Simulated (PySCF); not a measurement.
SMILES CC[O][V](=[O])([O]CC)[O]CC (C6H15O4V), GFN2-xTB optimised geometry. Atoms within 1.6 Å of the plane z = 0.0 Å (x, y, z in Å): V1 (-0.65, -0.14, 0.00), O2 (-1.15, -0.87, -1.24), O3 (0.99, -0.14, 0.00), C4 (2.15, -0.51, -0.66), H6 (2.93, 0.24, -0.46), H7 (2.48, -1.49, -0.25), O11 (-1.20, -0.90, 1.35), C13 (-1.33, -3.26, 1.02), H16 (-0.25, -3.37, 1.07), H17 (-1.81, -4.16, 1.38), H18 (-1.61, -3.08, -0.02), O19 (-1.22, 1.40, 0.00), C20 (-1.84, 2.38, -0.75), H22 (-2.93, 2.26, -0.67), H23 (-1.57, 3.37, -0.34).

Level of theory: B3LYP/def2-SVP (PySCF). Cells within 0.4 Å of a nucleus heavier than hydrogen are left out (blank, or x).

Map of the electron localisation function on the plane z = 0.0 Å:

```
|00000000000000000000000000000|
|00000000000000000000000000000|
|00000000156510000000000000000|
|00000000699982000000000000000|
|00000001899996000000000000000|
|00000000799994000000000000000|
|00002431599950000000000000000|
|00017996467400000000000000000|
|00029998534322100000000000000|
|00029997347776400000000000000|
|0000685116xx88400000025200000|
|00000100177x87103410089950000|
|00000000378731037740299992000|
|00000000121377168861699993000|
|000000000018xx47xx73699982000|
|000000000007xx47xx84577520000|
|00000000000166168745773000000|
|00000000001100035218998200000|
|00000000000000011019999710000|
|00000000000000000029999810000|
|00000000377400000019999600000|
|00000002899950000003784000000|
|00000004999961230000000000000|
|00000002899942341000000000000|
|00000000257511220000000000000|
|00000000001100000000000000000|
|00000000000000000000000000000|
|00000000000000000000000000000|
|00000000000000000000000000000|
```
Scale: ten equal steps from 0.000 (start of '0') to 1.000 (end of '9'), in the order '0123456789'; x runs from -5.50 to 5.50, y from -5.50 (bottom) to 5.50 (top).
